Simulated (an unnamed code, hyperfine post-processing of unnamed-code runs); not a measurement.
# NaLi2MnPCO7: paramagnetic NMR shifts, part 2 of 2

Aim: the shifts that the unpaired electrons of Mn give to the NMR lines of 7Li, 31P and 23Na in NaLi2MnPCO7 at 340 K.

DFT, PBEsol+U, plane-wave PAW, default files, collinear spin, scalar-relativistic.

So far. Step 2 (Saturated spin state): Spin density in the ac plane at fractional y = 0.230, with atoms of Mn and P and O and C within 0.2 Å of it.

### 3. Spin flips

Above the ordering point the moments are not free: their couplings set the Weiss constant, which scales every shift. Reversing one ion measures these couplings, and shows at once how much of each shift that ion sends.

input.yaml reads:

```yaml
crystal:
  lattice:
    - [5.1055427691, 0.0, 0.0]
    - [-0.0730121961, 6.783190567, 0.0]
    - [-0.347467924, -1.1000205164, 8.6930871025]
  atoms:
    - { symbol: Mn, position: [0.2112406779, 0.2296487146, 0.3573121872], spin: -4.1 }
    - { symbol: Mn, position: [0.7887593221, 0.7703512854, 0.6426878128], spin: 4.1 }
    - { symbol: P, position: [0.2864008882, 0.7420099359, 0.4222457505] }
    - { symbol: P, position: [0.7135991118, 0.2579900641, 0.5777542495] }
    - { symbol: Na, position: [0.7466905653, 0.46733234, 0.225368011] }
    - { symbol: Na, position: [0.2533094347, 0.53266766, 0.774631989] }
    - { symbol: O, position: [0.8026905412, 0.2097756293, 0.4087853701] }
    - { symbol: O, position: [0.1973094588, 0.7902243707, 0.5912146299] }
    - { symbol: O, position: [0.5921505698, 0.7514844577, 0.4272713497] }
    - { symbol: O, position: [0.4078494302, 0.2485155423, 0.5727286503] }
    - { symbol: O, position: [0.1858156999, 0.5376041535, 0.3463888788] }
    - { symbol: O, position: [0.8141843001, 0.4623958465, 0.6536111212] }
    - { symbol: O, position: [0.1799587238, 0.9012796875, 0.3229302455] }
    - { symbol: O, position: [0.8200412762, 0.0987203125, 0.6770697545] }
    - { symbol: O, position: [0.3690030006, 0.1808257903, 0.1353515321] }
    - { symbol: O, position: [0.6309969994, 0.8191742097, 0.8646484679] }
    - { symbol: O, position: [-0.0316316126, 0.2425583976, 0.0400061044] }
    - { symbol: O, position: [1.0316316126, 0.7574416024, 0.9599938956] }
    - { symbol: O, position: [0.6805579591, 0.7677403451, 0.1092479231] }
    - { symbol: O, position: [0.3194420409, 0.2322596549, 0.8907520769] }
    - { symbol: C, position: [0.2132475071, 0.2205035883, 0.0209745929] }
    - { symbol: C, position: [0.7867524929, 0.7794964117, 0.9790254071] }
    - { symbol: Li, position: [0.7903458117, 0.9204723789, 0.304581341] }
    - { symbol: Li, position: [0.2096541883, 0.0795276211, 0.695418659] }
    - { symbol: Li, position: [0.3116041535, 0.8619086275, 0.1056688581] }
    - { symbol: Li, position: [0.6883958465, 0.1380913725, 0.8943311419] }
magnetization:
  spin_polarized: true
kpoints:
  mp_grid: { grid: [5, 4, 3] }
scf:
  lower_state_search: "off"
  occupations: { method: fermi_dirac, width: 0.02 }
hamiltonian:
  xc: pbesol
  hubbard: [{ species: Mn, l: d, u_eff: 3.9 }]
output:
  efg:
    contact_densities: true
    quadrupole_moments_barn: { Mn: 0.33, Na: 0.104, O: -0.02558, Li: -0.0401 }
  forces: false
```

Run with:

```sh
dft run input.yaml --threads 4 --pin off --max-ram 16384MiB --backend cpu --events-out ev --progress --plain --runs-dir out
```

The program printed:

```text
[a pick of lines, long numbers rounded; other set-up, energy and force rows are left out]
[...]
atom   1  Mn V_zz =    +3.662514   η = 0.1632   by run symmetry: allowed   C_q = +29.2245 MHz
[...]
atom   2  Mn V_zz =    +3.662514   η = 0.1632   by run symmetry: allowed   C_q = +29.2245 MHz
[...]
atom   3  P  V_zz =    -0.992332   η = 0.0364   by run symmetry: allowed
[...]
atom   4  P  V_zz =    -0.992333   η = 0.0364   by run symmetry: allowed
[...]
atom   5  Na V_zz =    -0.617606   η = 0.4487   by run symmetry: allowed   C_q = -1.5531 MHz
[...]
atom   6  Na V_zz =    -0.617606   η = 0.4487   by run symmetry: allowed   C_q = -1.5531 MHz
[...]
atom   7  O  V_zz =    +8.454303   η = 0.2788   by run symmetry: allowed   C_q = -5.2292 MHz
[...]
atom   8  O  V_zz =    +8.454302   η = 0.2788   by run symmetry: allowed   C_q = -5.2292 MHz
[...]
atom  16  O  V_zz =   +11.469669   η = 0.7786   by run symmetry: allowed   C_q = -7.0942 MHz
[...]
atom  17  O  V_zz =   -11.748879   η = 0.9144   by run symmetry: allowed   C_q = +7.2669 MHz
[...]
atom  18  O  V_zz =   -11.748879   η = 0.9144   by run symmetry: allowed   C_q = +7.2669 MHz
[...]
atom  19  O  V_zz =   +11.753993   η = 0.9492   by run symmetry: allowed   C_q = -7.2701 MHz
[...]
atom  20  O  V_zz =   +11.753993   η = 0.9492   by run symmetry: allowed   C_q = -7.2701 MHz
[...]
atom  21  C  V_zz =    +2.651867   η = 0.1819   by run symmetry: allowed
[...]
atom  22  C  V_zz =    +2.651867   η = 0.1819   by run symmetry: allowed
[...]
atom  23  Li V_zz =    +0.156176   η = 0.6942   by run symmetry: allowed   C_q = -0.1514 MHz
[...]
atom  24  Li V_zz =    +0.156177   η = 0.6942   by run symmetry: allowed   C_q = -0.1514 MHz
[...]
atom  25  Li V_zz =    +0.174455   η = 0.8465   by run symmetry: allowed   C_q = -0.1692 MHz
[...]
atom  26  Li V_zz =    +0.174455   η = 0.8465   by run symmetry: allowed   C_q = -0.1692 MHz
[...]
Occupation matrices written to <dir>
```

Elapsed: 1.9 min, on 4 threads of Arm Neoverse V1, shared host; peak memory 2.3 GiB; 7.2 min of CPU time.

The parallel state has -21341.7263 eV at zero smearing. Each flip reverses one ion with all its periodic images. It gives an energy and, by half the change of the contact field, the share of that set of ions in each shift at 340 K (ppm; atoms of one site can get unlike shares):

| atom reversed | energy (eV) | change (meV) | Li(1) | Li(2) | P | Na | C | O(1) | O(2) |
| --- | --- | --- | --- | --- | --- | --- | --- | --- | --- |
| Mn1 | -21341.7279 | -1.6 | -21 / 39 | 29 / 47 | 6220 / 8530 | -195 / 147 | 3.0 / 1160 | 259 / 12800 | 298 / 11300 |

In mean-field theory Θ = ΔE (S + 1) / (6 S k_B): Θ = -4 K. Couplings between an ion and its own images are missing, and in this cell images lie no farther than 1.2 times the shortest distance between magnetic ions, so couplings that may matter are lost and this Θ is not relied on. Θ = 0 is used for the shifts.

### 4. Other levels of theory

Spin transfer to the ligands hangs on how far the functional delocalises the open shell, so other levels show how much the fields depend on it.

Contact fields (T) with all moments parallel; times on 4 threads of Arm Neoverse V1, shared host. Each level takes the cutoff that its files ask for.

| level | moment (μB) | time | Li(1) | Li(2) | P | Na | C | O(1) |
| --- | --- | --- | --- | --- | --- | --- | --- | --- |
| PBEsol +U Mn 3.9 eV | 10.00 | 81 s | 0.00402 | 0.0166 | 3.20 | -0.0105 | 0.253 | 2.84 |
| LDA +U Mn 3 eV | 10.00 | 63 s | 0.00368 | 0.0181 | 3.22 | -0.00602 | 0.233 | 2.84 |
| r2SCAN | 10.00 | 2.3 min | -0.0133 | 0.00900 | 3.72 | -0.0254 | 0.305 | 4.25 |

### 5. From fields to shifts

The shift is δ = B · g μB (S + 1) / (3 k_B (T − Θ)) with g = 2; at 340 K and Θ = 0 K one tesla gives 4610 ppm. The anisotropy is a sum over point dipoles on the Mn ions, scaled alike; on atoms bound to Mn, spin in their own p shell adds an anisotropy that this leaves out.

| site | nucleus | δ_iso (ppm) | reduced anisotropy (ppm) | asymmetry |
| --- | --- | --- | --- | --- |
| Li(1) | 7Li | 19 | 842 | 0.73 |
| Li(2) | 7Li | 76 | 1280 | 0.22 |
| P | 31P | 14700 | -1100 | 0.18 |
| Na | 23Na | -48 | 599 | 0.78 |
| C | 13C | 1160 | 1990 | 0.03 |
| O(1) | 17O | 13100 | 5000 | 0.22 |
| O(2) | 17O | 11600 | 3750 | 0.20 |
| O(3) | 17O | 16400 | 4400 | 0.12 |
| O(4) | 17O | 15900 | 3700 | 0.09 |
| O(5) | 17O | 10100 | 4530 | 0.11 |
| O(6) | 17O | 1300 | 1780 | 0.06 |
| O(7) | 17O | 756 | 752 | 0.24 |

The reduced anisotropy is δ_zz − δ_iso, with zz the principal value farthest from δ_iso. The Weiss constant adds its own doubt: exchange couplings from semilocal functionals with a U can miss even their sign, and a Θ lower by 100 K would lower every shift by 23 %.

7Li MAS at 9.4 T (155.6 MHz), 20 kHz, 340 K; contact and dipolar shift alone, no orbital or quadrupolar part; the isotropic lines and the strongest sidebands, 30 of 36 lines. NMR lines, with heights relative to the strongest:

| position (ppm) | label | intensity |
| --- | --- | --- |
| -752.9 | Li(1) -6 | 10 |
| -695.0 | Li(2) -6 | 22 |
| -624.4 | Li(1) -5 | 28 |
| -566.4 | Li(2) -5 | 57 |
| -495.8 | Li(1) -4 | 56 |
| -437.8 | Li(2) -4 | 100 |
| -367.2 | Li(1) -3 | 65 |
| -309.2 | Li(2) -3 | 85 |
| -238.6 | Li(1) -2 | 75 |
| -180.7 | Li(2) -2 | 64 |
| -110.1 | Li(1) -1 | 82 |
| -52.1 | Li(2) -1 | 32 |
| 18.5 | Li(1) centre | 86 |
| 76.5 | Li(2) centre | 39 |
| 147.1 | Li(1) +1 | 66 |
| 205.0 | Li(2) +1 | 37 |
| 275.7 | Li(1) +2 | 32 |
| 333.6 | Li(2) +2 | 34 |
| 404.2 | Li(1) +3 | 54 |
| 462.2 | Li(2) +3 | 33 |
| 532.8 | Li(1) +4 | 52 |
| 590.8 | Li(2) +4 | 28 |
| 661.4 | Li(1) +5 | 38 |
| 719.3 | Li(2) +5 | 22 |
| 789.9 | Li(1) +6 | 19 |
| 847.9 | Li(2) +6 | 30 |
| 976.5 | Li(2) +7 | 33 |
| 1105.1 | Li(2) +8 | 26 |
| 1233.6 | Li(2) +9 | 15 |
| 1362.2 | Li(2) +10 | 7.3 |

31P MAS at 9.4 T (162.2 MHz), 20 kHz, 340 K; contact and dipolar shift alone, no orbital or quadrupolar part; lines under 1.5 % of the strongest are left out. NMR lines, with heights relative to the strongest:

| position (ppm) | label | intensity |
| --- | --- | --- |
| 13515.0 | P -10 | 2.6 |
| 13638.4 | P -9 | 6.9 |
| 13761.7 | P -8 | 15 |
| 13885.0 | P -7 | 25 |
| 14008.4 | P -6 | 33 |
| 14131.7 | P -5 | 27 |
| 14255.0 | P -4 | 27 |
| 14378.4 | P -3 | 22 |
| 14501.7 | P -2 | 43 |
| 14625.0 | P -1 | 35 |
| 14748.4 | P centre | 27 |
| 14871.7 | P +1 | 41 |
| 14995.0 | P +2 | 66 |
| 15118.4 | P +3 | 100 |
| 15241.7 | P +4 | 81 |
| 15365.0 | P +5 | 30 |
| 15488.4 | P +6 | 8.9 |
| 15611.7 | P +7 | 2.4 |

### 6. A run that failed

One trial run was spoilt on purpose (an unknown element).

input.yaml: that of step 3 with these lines changed.

```diff
@@ -6,4 +6,4 @@
   atoms:
-    - { symbol: Mn, position: [0.2112406779, 0.2296487146, 0.3573121872], spin: -4.1 }
-    - { symbol: Mn, position: [0.7887593221, 0.7703512854, 0.6426878128], spin: 4.1 }
+    - { symbol: Xx, position: [0.2112406779, 0.2296487146, 0.3573121872], spin: 5.0 }
+    - { symbol: Mn, position: [0.7887593221, 0.7703512854, 0.6426878128], spin: 5.0 }
     - { symbol: P, position: [0.2864008882, 0.7420099359, 0.4222457505] }
@@ -39,2 +39,3 @@
   occupations: { method: fermi_dirac, width: 0.02 }
+  max_iter: 100
 hamiltonian:
@@ -46,2 +47,2 @@
     quadrupole_moments_barn: { Mn: 0.33, Na: 0.104, O: -0.02558, Li: -0.0401 }
-  forces: false
+  forces: true
```

The program printed:

```text
Error: YAML parse error: error: line 7 column 17: `Xx` is not an element symbol (H … Og, case-exact)
 --> <input>:7:17
  |
5 |     - [-0.347467924, -1.1000205164, 8.6930871025]
6 |   atoms:
7 |     - { symbol: Xx, position: [0.2112406779, 0.2296487146, 0.3573121872], spin: 5…
  |                 ^ `Xx` is not an element symbol (H … Og, case-exact)
8 |     - { symbol: Mn, position: [0.7887593221, 0.7703512854, 0.6426878128], spin: 5…
9 |     - { symbol: P, position: [0.2864008882, 0.7420099359, 0.4222457505] }
  |
```

Run time: 0.02 s. Hardware: 4 threads; peak memory 0.02 GiB.

The program refused it. It gives no fields.

### 7. Outcome

* spin of Mn: 2.50
* Weiss constant, mean field (rough, not used): -4 K
* 7Li contact shift at 340 K, Θ = 0 K: 19, 76 ppm
* 31P contact shift at 340 K, Θ = 0 K: 14700 ppm
* 23Na contact shift at 340 K, Θ = 0 K: -48 ppm
* 13C contact shift at 340 K, Θ = 0 K: 1160 ppm
* 17O contact shift at 340 K, Θ = 0 K: 13100, 11600, 16400, 15900, 10100, 1300, 756 ppm

In words: At 340 K the Mn moments shift 7Li on Li(1) by 19 ppm, 7Li on Li(2) by 76 ppm, 31P on P by 14700 ppm, 23Na on Na by -48 ppm, 13C on C by 1160 ppm and 17O on O(1) by 13100 ppm, scaled with a pure Curie law. No measured Weiss constant is at hand, and the one from single flips is too rough to scale with, so the shifts are given for a pure Curie law; each 30 K of Θ would move them by about 9 %. Over the levels shown that keep the moment, the field at Li(1) runs from -0.0133 T (r2SCAN) to 0.00402 T (PBEsol +U Mn 3.9 eV); among the sites in the table it changes sign at Li(1). On Li(1) the levels differ even in sign, so neither size nor sign of that shift is settled. The shift of Na is negative: the spin density at the nucleus is opposite to the Mn moments, the mark of spin polarisation outweighing delocalisation. All this holds only well above the ordering temperature and the strongest exchange, neither of which is computed. The orbital (chemical) shift and the pseudocontact shift from g anisotropy are not included. For anions bound to the magnetic ion the point-dipole anisotropy lacks the spin in their own p orbitals, and their lines are broad and relax fast. The dipole sum is for a spherical crystallite; bulk susceptibility, which broadens real lines, and quadrupolar couplings are left out.

[Logs are printed without paths, hosts, clocks, repeated set-up lines and the standing remarks that a program may print on its own settings, such as how far it seeks lower states.]

[Hosts, paths, dates, database ids (printed as entryN), source tags and the programs' standing remarks are cut or masked in the printed files.]
